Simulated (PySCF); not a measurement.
Gas-phase reaction: WO₂Cl₂ + 4 HCl ⇌ WCl₆ + 2 H₂O

Computed with PySCF (xtb for GFN2) and rigid-rotor harmonic-oscillator thermochemistry at 1 bar. † marks an energy on the PBE0/def2-TZVP geometry and frequencies; other levels use their own. MP2 and CCSD(T) freeze the core. All species are closed-shell singlets. B3LYP is the form with VWN-RPA correlation. W: scalar-relativistic def2 core potential, no spin-orbit coupling. MP2 isn't extrapolated to the basis-set limit; its ΔH°(298 K) is 115.1 kJ in def2-SVP and 61.7 kJ in def2-TZVPP. CCSD(T) isn't extrapolated to the basis-set limit. The harmonic model lacks anharmonicity and excited electronic states, which grow with temperature; levels with a mode under 35 cm⁻¹ are left out. Soft modes under 120 cm⁻¹ make the harmonic entropy rough for WO₂Cl₂, WCl₆. Warning, large T1 diagnostic: WCl₆, WO₂Cl₂ (CCSD(T)/def2-SVP†).

```csv
level,"ΔE electronic, kJ","ΔH°(298 K), kJ","ΔS°(298 K), J/K","ΔG°(1200 K), kJ"
B3LYP/def2-TZVP†,29,64,-294,410
CCSD(T)/def2-SVP†,62,97,-294,443
GFN2-xTB,-448,-408,-280,-78
M06-2X/def2-TZVP†,6,41,-294,388
MP2/def2-SVP†,80,115,-294,461
MP2/def2-TZVPP†,26,62,-294,408
PBE0/def2-QZVP†,-23,13,-294,359
PBE0/def2-TZVP,-15,20,-294,366
r2SCAN/def2-TZVP†,-36,0,-294,346
LDA/def2-TZVP†,-117,-81,-294,265
ωB97M-V/def2-TZVP†,2,38,-294,384
```
ΔH° is lowest at GFN2-xTB and highest at MP2/def2-SVP†. No reference value is set beside these.
